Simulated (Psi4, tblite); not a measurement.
Approach curve of the dimer C4H4S ··· COS (SMILES c1ccsc1 and O=C=S). Monomers: optimised at B3LYP-D3(BJ) (def2-TZVP), held rigid. Orientation: a higher rigid-body minimum at GFN2-xTB. The monomers approach along the line of their centres of mass (distance R); nothing else relaxes.

Geometry at R = 4.54 Å (first 9 atoms: monomer A):
```
12

C      0.4784    -0.8605    -0.1564
C     -0.8831    -0.4539    -0.0921
C     -1.0192     0.8817     0.1558
S      0.5086     1.6522     0.3126
C      1.3447     0.1753     0.0439
H      0.7976    -1.8755    -0.3430
H     -1.7208    -1.1232    -0.2239
H     -1.9280     1.4519     0.2544
H      2.4218     0.1520     0.0486
O     -2.0981     3.9848     1.0057
C     -1.1380     4.5828     1.2421
S      0.1599     5.3913     1.5619
``` The table gives interaction energies.

| R / Å | A | B |
|---|---|---|
| 3.92 | 24.37 | 6.75 |
| 4.17 | 3.55 | -4.44 |
| 4.38 | -3.01 | -7.30 |
| 4.54 | -4.87 | -7.74 |
| 4.76 | -5.40 | -7.29 |
| 4.95 | -5.03 | -6.53 |
| 5.27 | -3.98 | -5.14 |
| 5.55 | -3.09 | -4.05 |
| 6.02 | -1.99 | -2.64 |
| 6.72 | -1.06 | -1.40 |
| 7.71 | -0.49 | -0.62 |
| 9.00 | -0.21 | -0.25 |

Energies in kJ/mol.

**Question.** Assign the columns to these levels of theory: GFN2-xTB in tblite; SAPT0/jun-cc-pVDZ, frozen core run with Psi4 1.11.

**Answer.** A is SAPT0/jun-cc-pVDZ; B is GFN2-xTB.
